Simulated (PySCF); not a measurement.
AlCl$_{2}$, charge +1, singlet, at a GFN2-xTB geometry (such geometries of metal compounds can be far from the true shape). Base run: CCSD(T)/def2-SVP (PySCF).

PySCF was given this input:
```python
from pyscf import gto, scf, cc

mol = gto.M(
    atom='''
Al    0.00000000    0.00000000    0.00000000
Cl    0.00000000    0.00000000    1.98011133
Cl   -0.00000000   -0.00000000   -1.98011133
''',
    basis='def2-svp',
    charge=1,
    verbose=4,
)

mf = scf.RHF(mol)
mf.kernel()

mycc = cc.CCSD(mf)
mycc.kernel()
et = mycc.ccsd_t()
print('E(CCSD(T)) = %.10f' % (mycc.e_tot + et))
```

Variants of this job, named by their change:

```
change                                ΔE vs base (mEh)  MP2 correlation (Eh)  CC correlation without the perturbative part (Eh)  basis functions
------------------------------------  ----------------  --------------------  -------------------------------------------------  ---------------
base                                             0.000              -0.33207                                           -0.35553               54
method = cisd                                   42.119                     -                                                  -               54
frozen = 16                                     70.322              -0.26802                                           -0.28715               54
frozen = 15                                     25.167              -0.30536                                           -0.33116               54
cc.diis_space = 10                               0.000              -0.33207                                           -0.35553               54
cc.diis_space = 3                                0.000              -0.33207                                           -0.35553               54
cc.direct = True                                 0.000              -0.33207                                           -0.35553               54
density fitting = JK and correlation            -0.009              -0.33208                                           -0.35560               54
cc.conv_tol = 1e-9                               0.000              -0.33207                                           -0.35553               54
cc.level_shift = 0.2                             0.000              -0.33207                                           -0.35554               54
```
